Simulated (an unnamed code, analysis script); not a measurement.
**MnPd: E(M) from dE/dM**

Runs at fixed total moment give both an energy and the field that holds the moment. Check by hand that one is the integral of the other for MnPd, and predict a withheld energy.

Main program and level: unnamed code; PBE, PAW set soft_1.

## 1. Starting point

Symmetry: P4/mmm, No. 123, tetragonal system. The conventional cell has a = 2.877 Å, b = 2.877 Å, c = 3.585 Å, α = 90.00°, β = 90.00°, γ = 90.00°. Mn has 8 Pd at 2.71 Å and 4 Mn at 2.88 Å nearest. Nearest to Pd lie 8 Mn at 2.71 Å and 4 Pd at 2.88 Å. Farther neighbours are not listed.

Structure file:

```cif
data_structure
_symmetry_space_group_name_H-M 'P4/mmm'
_symmetry_Int_Tables_number 123
_cell_length_a 2.8770
_cell_length_b 2.8770
_cell_length_c 3.5850
_cell_angle_alpha 90.000
_cell_angle_beta 90.000
_cell_angle_gamma 90.000
_cell_volume 29.67
loop_
_atom_site_label
_atom_site_type_symbol
_atom_site_symmetry_multiplicity
_atom_site_Wyckoff_symbol
_atom_site_fract_x
_atom_site_fract_y
_atom_site_fract_z
_atom_site_occupancy
Mn1 Mn 1 a 0.00000 0.00000 0.00000 1
Pd1 Pd 1 d 0.50000 0.50000 0.50000 1
```

## 2. One of the runs

Contents of input.yaml:

```yaml
crystal:
  lattice:
    - [2.877, 0.0, 0.0]
    - [0.0, 2.877, 0.0]
    - [0.0, 0.0, 3.585]
  atoms:
    - { symbol: Mn, position: [0.0, 0.0, 0.0], spin: 0.556 }
    - { symbol: Pd, position: [0.5, 0.5, 0.5] }
magnetization:
  spin_polarized: true
  initial_magnetization: 0.556
  spin_locking: { lock_magnetization: hard }
kpoints:
  mp_grid: { grid: [13, 13, 11] }
hamiltonian:
  xc: pbe
  pseudopotentials: { kind: paw, paw: { folder: soft_1 } }
scf:
  occupations: { method: fermi_dirac, width: 0.05 }
  max_iter: 120
  convergence: { dr2_threshold: 1.0e-08 }
  lower_state_search: "off"
basis:
  ecutwfc: 420.0
```

On the command line:

```
$ dft run input.yaml --threads 1 --pin off --max-ram 2560MiB --backend cpu --events-out ev --progress --plain --runs-dir out
```

Numbers of over 12 decimals in the logs are rounded to 6 here.

Log:

```text
Engine: dft, x86_64-unknown-linux-gnu
Pseudopotentials: kind: paw
Pseudopotential: Mn, paw, valence charge 15, recommended cutoff 420 eV (normal), soft_1/Mn.paw
Pseudopotential: Pd, paw, valence charge 18, recommended cutoff 420 eV (normal), soft_1/Pd.paw
Functional definition: PBE
  parameter kappa = 0.804
  parameter beta = 0.066725
  exchange = pbe_x(kappa = kappa, mu = beta*pi^2/3)
[...]
E_nonlocal   = 825.785932
  E_hartree    = 1542.808481
  E_xc         = -246.312125
  E_vxc        = -312.892895  (∫ρ·V_xc dr)
  E_paw        = -5135.391840  (= ΣΔE_a)
  E_vpaw       = -772.302207  (= ΣTr[D̂ρ^β])
  E_aug_tail   = 0.000333  (compensation charges beyond the density's cutoff)
  E_ewald      = -4627.888324
  E_smearing   = -0.034507  (= −TS)
  E_closure    = 0.000000  (closes the sum)
  Σ components = -10870.871427   (vs F -10870.871427, Δ=0.00e0)
[key lines of the parts left out:]
SCF converged after 21 iterations
Magnetization: 0.5560 μB (16.7780 up, 16.2220 down)
Free energy (F): -10870.871427 eV
Fermi energy:    16.913711 (↑ 16.701741, ↓ 17.125682) eV
```

Wall time 31 s (1 thread of Intel Xeon at 2.50GHz (Skylake/Cascade Lake), shared host); peak memory 0.41 GiB.

## 3. The table

The runs differ in the fixed total moment M alone. Energies count from a run without spin. The field is B = (E_F↑ − E_F↓)/2μB.

| M (μB a cell) | E (meV a cell) | B (T) |
| --- | --- | --- |
| 0.556 | -115.41 | -3662 |
| 1.111 | -249.51 | -4538 |
| 1.667 | -401.28 | -4809 |
| 2.222 | -561.98 | -5327 |
| 2.778 | -750.19 | -6548 |
| 3.333 | ? | -7421 |
| 3.889 | -1202.82 | -6011 |
| 4.444 | -1291.21 | 1882 |
| 5 | -1048.35 | 12886 |

Wanted: E at M = 3.333 μB.

## 4. The relation

Moving δN electrons from the down to the up channel costs (E_F↑ − E_F↓) δN and raises M by 2 μB δN, so dE/dM = (E_F↑ − E_F↓)/2μB = B, and one tesla is 0.05788 meV per μB. Between neighbours the trapezoid rule gives ΔE ≈ ½ (B₁ + B₂) ΔM × 0.05788:

| from M | to M | ΔE by the rule (meV) | ΔE of the runs (meV) |
| --- | --- | --- | --- |
| 0.556 | 1.111 | -131.71 | -134.10 |
| 1.111 | 1.667 | -150.41 | -151.77 |
| 1.667 | 2.222 | -162.81 | -160.70 |
| 2.222 | 2.778 | -191.08 | -188.21 |
| 2.778 | 3.333 | -224.38 | ? |
| 3.333 | 3.889 | -216.16 | ? |
| 3.889 | 4.444 | -66.33 | -88.39 |
| 4.444 | 5 | 237.64 | 242.86 |

So E(3.333) ≈ -750.19 + ½ × (-6548 + -7421) × 0.555 × 0.05788 = -974.6 meV.

## 5. Where the field vanishes

B changes sign from negative to positive between 3.889 and 4.444 μB, a minimum of E. Linear interpolation puts B = 0 at M = 3.889 + 6011 × 0.555 / 7893 = 4.31 μB.

## 6. What came out

```
predicted energy                           : -975 meV
computed energy                            : -981 meV
moment at B = 0, by hand and by a free run : 4.31 and 4.34 μB
```

What this shows: The rule predicts -974.6 meV, and the run gave -981.0 meV; the trapezoid rule takes B as linear between the points. A free run settled at 4.34 μB, against 4.31 μB by hand. From M = 0, with E = 0 and B = 0, the rule would give -59 meV at the first row against -115, so these runs don't join the state without spin smoothly. Only parallel starts were used; spin–orbit coupling and spin fluctuations are left out. Energies are free energies at a smearing of 0.05 eV, and with partly filled levels differences shift, at times strongly, as the smearing goes to zero. In doubt: the program's search for lower states was switched off, so a lower magnetic state than those reached may exist.

[Logs and program files are shortened in this print: banners, set-up blocks, solver, clock and traceback lines can be left out without a mark of their own.]

[Logs are printed without paths, hosts, clocks, repeated set-up lines and the standing remarks that a program may print on its own settings, such as how far it seeks lower states.]

[Hosts, paths, dates, database ids (printed as entryN), source tags and the programs' standing remarks are cut or masked in the printed files.]
